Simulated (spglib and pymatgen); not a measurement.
```yaml
crystal:
  lattice:
    - [6.95932, 0.00000, 0.00000]
    - [0.00000, 4.41515, 0.00000]
    - [0.00000, 0.00000, 7.59690]
  atoms:
    - { symbol: Y, position: [0.98810, 0.25000, 0.70060] }
    - { symbol: Y, position: [0.01190, 0.75000, 0.29940] }
    - { symbol: Y, position: [0.51190, 0.75000, 0.20060] }
    - { symbol: Y, position: [0.48810, 0.25000, 0.79940] }
    - { symbol: Ga, position: [0.32353, 0.25000, 0.42186] }
    - { symbol: Ga, position: [0.67647, 0.75000, 0.57814] }
    - { symbol: Ga, position: [0.17647, 0.75000, 0.92186] }
    - { symbol: Ga, position: [0.82353, 0.25000, 0.07814] }
    - { symbol: Pt, position: [0.21828, 0.25000, 0.09439] }
    - { symbol: Pt, position: [0.78172, 0.75000, 0.90561] }
    - { symbol: Pt, position: [0.28172, 0.75000, 0.59439] }
    - { symbol: Pt, position: [0.71828, 0.25000, 0.40561] }
```

### Question
Give it as an XYZ file.

### Answer

```xyz
12
Lattice="6.9593 0.0000 0.0000 0.0000 4.4151 0.0000 0.0000 0.0000 7.5969" Properties=species:S:1:pos:R:3 pbc="T T T"
Y      6.8765     1.1038     5.3224
Y      0.0828     3.3114     2.2745
Y      3.5625     3.3114     1.5239
Y      3.3968     1.1038     6.0730
Ga     2.2515     1.1038     3.2048
Ga     4.7078     3.3114     4.3921
Ga     1.2281     3.3114     7.0033
Ga     5.7312     1.1038     0.5936
Pt     1.5191     1.1038     0.7171
Pt     5.4402     3.3114     6.8798
Pt     1.9606     3.3114     4.5155
Pt     4.9987     1.1038     3.0814
```

The structure is the DFT-relaxed one (GGA, GGA+U or r2SCAN) of Materials Project entry mp-1103353. Analysis: spglib and pymatgen, 0.01 Å.
